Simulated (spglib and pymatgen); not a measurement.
This cell was written in a non-standard basis with a shifted origin.

```yaml
crystal:
  lattice:
    - [3.96097, 8.09094, 7.52261]
    - [0.24143, -6.71631, 1.14007]
    - [2.20517, -0.88189, -6.38955]
  atoms:
    - { symbol: Mo, position: [0.90617, 0.50538, 0.79939] }
    - { symbol: Mo, position: [0.11071, 0.72678, 0.66251] }
    - { symbol: Mo, position: [0.58161, 0.31770, 0.28715] }
    - { symbol: Mo, position: [0.76929, 0.18082, 0.33795] }
    - { symbol: Mo, position: [0.78615, 0.53910, 0.15027] }
    - { symbol: Mo, position: [0.92303, 0.86366, 0.61171] }
    - { symbol: Nd, position: [0.34616, 0.52224, 0.47483] }
    - { symbol: Se, position: [0.46913, 0.01969, 0.84300] }
    - { symbol: Se, position: [0.72064, 0.65152, 0.72634] }
    - { symbol: Se, position: [0.10096, 0.40001, 0.85515] }
    - { symbol: Se, position: [0.10607, 0.04205, 0.47483] }
    - { symbol: Se, position: [0.97168, 0.39296, 0.22332] }
    - { symbol: Se, position: [0.59136, 0.64447, 0.09451] }
    - { symbol: Se, position: [0.22319, 0.02479, 0.10666] }
    - { symbol: Se, position: [0.58626, 0.00243, 0.47483] }
```

Reduce this cell to its standard setting and name the space group.

Trigonal, point group -3, Pearson symbol hR15; the primitive cell holds 15 atoms. Sites, in one of the equivalent choices of origin:

Space group R-3, hexagonal axes (No. 148); a = b = 9.5538 Å, c = 12.0156 Å, α = β = 90.00°, γ = 120.00°

| atom | site | symmetry | x | y | z |
|---|---|---|---|---|---|
| Nd | 3a | -3. | 0.0000 | 0.0000 | 0.0000 |
| Mo | 18f | 1 | 0.0169 | 0.1707 | 0.4062 |
| Se | 6c | 3. | 0.0000 | 0.0000 | 0.2401 |
| Se | 18f | 1 | 0.3763 | 0.0040 | 0.2492 |

Structure: Materials Project mp-1104295, relaxed with DFT. Analysis: spglib and pymatgen, 0.01 Å.
